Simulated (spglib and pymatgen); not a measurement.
## CeYCu4: one structure

```yaml
crystal:
  lattice:
    - [-2.14943, 3.45348, 3.66946]
    - [2.14943, -3.45348, 3.66946]
    - [2.14943, 3.45348, -3.66946]
  atoms:
    - { symbol: Ce, position: [0.04099, 0.54099, 0.50000] }
    - { symbol: Y, position: [0.46348, 0.46348, 0.00000] }
    - { symbol: Cu, position: [0.46628, 0.16461, 0.30167] }
    - { symbol: Cu, position: [0.86294, 0.16461, 0.69833] }
    - { symbol: Cu, position: [0.03355, 0.83317, 0.20038] }
    - { symbol: Cu, position: [0.63279, 0.83317, 0.79962] }
```

Problem. Compute the reciprocal basis b1, b2, b3 (a_i·b_j = 2π δ_ij).

Solution. rows in 1/Å:
```
0.0000  0.9097  0.8561
1.4616  0.0000  0.8561
1.4616  0.9097  0.0000
```

Zone volume 2.277 Å⁻³.

Problem. Reduce the Γ-centred 10×10×10 Monkhorst–Pack mesh by symmetry and time reversal: how many points are left?

Solution. 171 of 1000.

Structure: Materials Project mp-1226542, relaxed with DFT. Worked out with spglib and pymatgen to 0.01 Å.
